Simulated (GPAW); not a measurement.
Worked example: self-consistent single point of NiSi2 (P1, 3 atoms in the cell) in GPAW.

Method of the run: PBE, GPAW PAW datasets PBE (gpaw-data 1.0.1) (plane waves; GPAW 25.7.0).

The change in words: atoms moved at random. Reference geometry:
```
CELL_PARAMETERS angstrom
      0.00000     2.70500     2.70500
      2.70500     0.00000     2.70500
      2.70500     2.70500     0.00000
ATOMIC_POSITIONS crystal
  Si 0.25000 0.25000 0.25000
  Si 0.75000 0.75000 0.75000
  Ni 0.00000 0.00000 0.00000
```

Reference input (self-consistent single point, DFT PBE, plane waves, GPAW PAW datasets PBE (gpaw-data 1.0.1)): mode = pw; ecut = 800 eV; xc = PBE; kpts = 11 11 11; mesh shift (steps) = 0 0 0; occupations.name = fermi-dirac; occupations.width = 0.136 eV; nbands = -11; convergence.forces = 0.001 eV/Å; symmetry.symmorphic = false; symmetry.tolerance = 0.0005; maxiter = 120. This run's input differs from it in these lines:

```diff
@@ -8,5 +8,5 @@
                     [2.705000, 2.705000, 0.000000]],
-              positions=[[1.352500, 1.352500, 1.352500],
-                         [4.057500, 4.057500, 4.057500],
-                         [0.000000, 0.000000, 0.000000]],
+              positions=[[1.267723, 1.328623, 1.341442],
+                         [4.097569, 4.021139, 4.101210],
+                         [0.044708, 0.060235, -0.032655]],
               pbc=True)
```

Output (repeated stretches shortened):

```
     iter     time        total  log10-change:
                         energy   eigst   dens  force
iter:   1 --:--:--   -19.559506
iter:   2 --:--:--   -19.316461   -0.55  -1.16
iter:   3 --:--:--   -19.110425   -1.26  -1.19
iter:   4 --:--:--   -18.978616   -2.16  -1.28
iter:   5 --:--:--   -18.985823   -2.84  -1.69
iter:   6 --:--:--   -19.011242   -2.77  -2.05
iter:   7 --:--:--   -18.992178   -3.22  -2.19
iter:   8 --:--:--   -18.991890   -5.41  -2.81
iter:   9 --:--:--   -18.991778c  -5.02  -2.93
iter:  10 --:--:--   -18.991765c  -6.55  -3.64
iter:  11 --:--:--   -18.991763c  -7.50c -3.70
iter:  12 --:--:--   -18.991760c  -6.63  -3.72
iter:  13 --:--:--   -18.991759c  -7.94c -3.87
iter:  14 --:--:--   -18.991759c  -7.27  -3.89
iter:  15 --:--:--   -18.991758c  -7.65c -4.10c
iter:  16 --:--:--   -18.991757c  -7.65c -4.37c -2.17
iter:  17 --:--:--   -18.991757c  -9.04c -4.72c -3.42c
Converged after 17 iterations.

Dipole moment: (-0.735442, -1.004962, 0.557493) |e|*Ang

Energy contributions relative to reference atoms: (reference = -57140.686948)

Kinetic:        +16.599060
Potential:      -11.194615
External:        +0.000000
XC:             -24.405055
Entropy (-ST):   -0.054654
Local:           +0.036179
SIC:             +0.000000
--------------------------
Free energy:    -19.019084
Extrapolated:   -18.991757

Showing only first 2 kpts
 Kpt  Band  Eigenvalues  Occupancy
  0    10     11.23087    0.00002
  0    11     11.29201    0.00001
  0    12     11.39099    0.00001
  0    13     11.65628    0.00000

  1    10     10.33074    0.01412
  1    11     10.65506    0.00131
  1    12     10.91712    0.00019
  1    13     12.32332    0.00000

Fermi level: 9.65804

No gap
No difference between direct/indirect transitions
Energy (eV): -18.991757

Forces in eV/Ang:
  0 Si    1.05239    0.36049    0.25826
  1 Si   -0.23314    0.57316   -0.58621
  2 Ni   -0.81910   -0.93329    0.32760

Stress tensor:
    -0.040371    -0.017440     0.004116
    -0.017440    -0.034217    -0.020245
     0.004116    -0.020245    -0.037533
Stress (GPa, Voigt): [-6.4682 -5.4821 -6.0135 -3.2436  0.6594 -2.7942]
```

The run converged in 17 iterations. GPAW prints stress with tension positive. Against the reference run the free energy rises by 43.5 meV/atom, the pressure goes from 4.26 to 5.99 GPa and the largest force goes from 0.000 to 1.284 eV/Å.

The starting cell has typed, rounded lattice constants, without a prior relaxation at this level. For this run, on top of that: atoms moved at random. Spin polarisation is off. With a pressure of about 6 GPa the cell is away from its equilibrium volume at this level. Forces in this geometry exceed 1 eV/Å.

Cost on one core of a shared machine: roughly 10 min.
